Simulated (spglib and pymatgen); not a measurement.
An unreduced description of a crystal follows.

```
Ba3Cr2MoO9
1.0
    2.89860     5.02051    14.24342
    0.00000     0.00000    14.24342
    2.89860    -5.02051    14.24342
Ba Cr Mo O
6 4 2 18
Direct
  0.71856   0.29800   0.57565
  0.05189   0.79800   0.24231
  0.71856   0.59360   0.57565
  0.05189   0.09360   0.24231
  0.38522   0.94580   0.90898
  0.38522   0.44580   0.90898
  0.71856   0.85510   0.57565
  0.71856   0.03650   0.57565
  0.05189   0.35510   0.24231
  0.05189   0.53650   0.24231
  0.38522   0.19580   0.90898
  0.38522   0.69580   0.90898
  0.22477   0.61750   0.06943
  0.70612   0.79275   0.06943
  0.41592   0.39975   0.42433
  0.22477   0.27410   0.06943
  0.86987   0.94580   0.42433
  0.06432   0.59885   0.74853
  0.54567   0.77410   0.74853
  0.22477   0.75545   0.58808
  0.70612   0.13615   0.06943
  0.35452   0.99185   0.39363
  0.54567   0.29275   0.22988
  0.06432   0.25545   0.74853
  0.86987   0.49185   0.87828
  0.22477   0.09885   0.58808
  0.90057   0.89975   0.93968
  0.54567   0.11750   0.74853
  0.90057   0.44580   0.39363
  0.54567   0.63615   0.22988
```

Q: Determine the space group and list the independent atoms.

A: Hexagonal, point group 6/mmm, Pearson symbol hP30; the primitive cell holds 30 atoms. Sites, in one of the equivalent choices of origin:

Space group P6₃/mmc (No. 194); a = b = 5.797 Å, c = 14.243 Å, α = β = 90.00°, γ = 120.00°

| atom | site | symmetry | x | y | z |
|---|---|---|---|---|---|
| Ba | 2b | -6m2 | 0.0000 | 0.0000 | 0.2500 |
| Ba | 4f | 3m. | 0.3333 | 0.6667 | 0.1022 |
| Cr | 4f | 3m. | 0.6667 | 0.3333 | 0.1593 |
| Mo | 2a | -3m. | 0.0000 | 0.0000 | 0.0000 |
| O | 6h | mm2 | 0.5153 | 0.0307 | 0.2500 |
| O | 12k | .m. | 0.3209 | 0.1605 | 0.0783 |

Coordinates from mp-557755 of the Materials Project (computed, not measured). Worked out with spglib and pymatgen to 0.01 Å.
